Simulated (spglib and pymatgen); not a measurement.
A powder of LaMgGa is hexagonal.

Simulated powder pattern, Cu Kα, λ = 1.54184 Å (kinematic, ideal powder, no thermal factors, no anomalous dispersion; the 18 strongest lines at most, above 1 %, up to 2θ = 90°):

| 2θ (°) | I/Imax (%) |
|---|---|
| 13.52 | 11 |
| 19.15 | 20 |
| 23.52 | 21 |
| 27.23 | 27 |
| 30.51 | 78 |
| 33.50 | 100 |
| 36.28 | 24 |
| 38.87 | 26 |
| 41.35 | 32 |
| 48.10 | 11 |
| 50.22 | 19 |
| 54.22 | 15 |
| 54.23 | 26 |
| 58.04 | 11 |
| 65.26 | 17 |
| 65.27 | 20 |
| 66.98 | 13 |
| 75.40 | 12 |

Q: Assign Miller indices and find the cell.

A: Centring P, a = 7.5639 Å, b = 7.5639 Å, c = 4.6339 Å, α = 90.00°, β = 90.00°, γ = 120.00°. Lines: 13.52° (1 0 -1 0), 19.15° (0001), 23.52° (1 1 -2 0), 27.23° (2 0 -2 0), 30.51° (1 1 -2 1), 33.50° (2 0 -2 1), 36.28° (2 1 -3 0), 38.87° (0002), 41.35° (2 1 -3 1)+(3 0 -3 0), 48.10° (2 0 -2 2), 50.22° (3 1 -4 0), 54.22° (2 1 -3 2), 54.23° (3 1 -4 1), 58.04° (3 0 -3 2), 65.26° (3 1 -4 2), 65.27° (3 2 -5 1)+(4 1 -5 0), 66.98° (2 0 -2 3), 75.40° (5 0 -5 1)+(3 3 -6 0). The structure behind the pattern has space group P-62m (No. 189); the lines alone need not fix it.

The structure is the DFT-relaxed one (GGA, GGA+U or r2SCAN) of Materials Project entry mp-21509. By spglib and pymatgen, symprec 0.01 Å.
